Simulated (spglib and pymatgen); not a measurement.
YCo$_{2}$B$_{2}$C in I4/mmm

Space group I4/mmm (No. 139); a = b = 3.5377 Å, c = 10.3723 Å, α = β = γ = 90.00°

```json
[
 {"atom": "Y", "site": "2b", "symmetry": "4/mmm", "x": "0.0000", "y": "0.0000", "z": "0.5000"},
 {"atom": "Co", "site": "4d", "symmetry": "-4m2", "x": "0.0000", "y": "0.5000", "z": "0.2500"},
 {"atom": "B", "site": "4e", "symmetry": "4mm", "x": "0.0000", "y": "0.0000", "z": "0.1455"},
 {"atom": "C", "site": "2a", "symmetry": "4/mmm", "x": "0.0000", "y": "0.0000", "z": "0.0000"}
]
```

**Question.** How many optical modes are there at Γ, of which symmetry, and which show in IR and Raman spectra?

**Answer.** Point group 4/mmm, 6 atoms in the primitive cell, 18 modes. Γ = A1g + B1g + 2Eg + 4A2u + 4Eu. Acoustic: A2u + Eu. IR active: 3A2u + 3Eu. Raman active: A1g + B1g + 2Eg. Silent: none. (Labels as in phonopy's character tables, standard setting.)

The structure is the DFT-relaxed one (GGA, GGA+U or r2SCAN) of Materials Project entry mp-1025070. (spglib and pymatgen; tolerance 0.01 Å.)
